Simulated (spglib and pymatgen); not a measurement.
# ZrIr₂: a form to analyse

Data:

```xyz
6
Lattice="0.0000 3.7187 3.7187 3.7187 0.0000 3.7187 3.7187 3.7187 0.0000" Properties=species:S:1:pos:R:3 pbc="T T T"
Zr     3.7187     3.7187     3.7187
Zr     5.5780     5.5780     5.5780
Ir     0.9297     2.7890     2.7890
Ir     2.7890     2.7890     0.9297
Ir     2.7890     0.9297     2.7890
Ir     0.9297     0.9297     0.9297
```

Problem. What is the symmetry of this crystal? Give space group, standard cell and sites.

Solution. Cubic, point group m-3m, Pearson symbol cF24, cubic Laves (MgCu2 type) structure; the primitive cell holds 6 atoms. Sites, in one of the equivalent choices of origin:

Space group Fd-3m, origin choice 1 (No. 227); a = 7.437 Å, b = 7.437 Å, c = 7.437 Å, α = 90.00°, β = 90.00°, γ = 90.00°

```tsv
atom	site	symmetry	x	y	z
Zr	8a	-43m	0.0000	0.0000	0.0000
Ir	16d	.-3m	0.6250	0.6250	0.6250
```

Coordinates from mp-715 of the Materials Project (computed, not measured). By spglib and pymatgen, symprec 0.01 Å.
